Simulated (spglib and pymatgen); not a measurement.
Space group I4/mmm (No. 139); a = 4.1771 Å, b = 4.1771 Å, c = 10.8575 Å, α = 90.00°, β = 90.00°, γ = 90.00°

```tsv
atom	site	symmetry	x	y	z
Eu	2a	4/mmm	0.0000	0.0000	0.0000
As	4e	4mm	0.0000	0.0000	0.3620
Ru	4d	-4m2	0.0000	0.5000	0.2500
```

How many optical modes are there at Γ, of which symmetry, and which show in IR and Raman spectra?

Point group 4/mmm, 5 atoms in the primitive cell, 15 modes. Γ = A1g + B1g + 2Eg + 3A2u + 3Eu. Acoustic: A2u + Eu. IR active: 2A2u + 2Eu. Raman active: A1g + B1g + 2Eg. Silent: none. (Labels as in phonopy's character tables, standard setting.)

Which tensor components does the point group allow?


- Point group: 4/mmm
- Centre of inversion: yes
- Chiral (Sohncke) group: no
- Spontaneous polarisation: forbidden
- Dielectric tensor: 2 independent; non-zero ε11, ε22, ε33
- Piezoelectric tensor: all zero
- Elastic tensor: 6 independent; non-zero C11, C12, C13, C22, C23, C33, C44, C55, C66

(Cartesian frame: a along x, b in the xy plane; Voigt indices.)

Coordinates from mp-4050 of the Materials Project (computed, not measured). By spglib and pymatgen, symprec 0.01 Å.
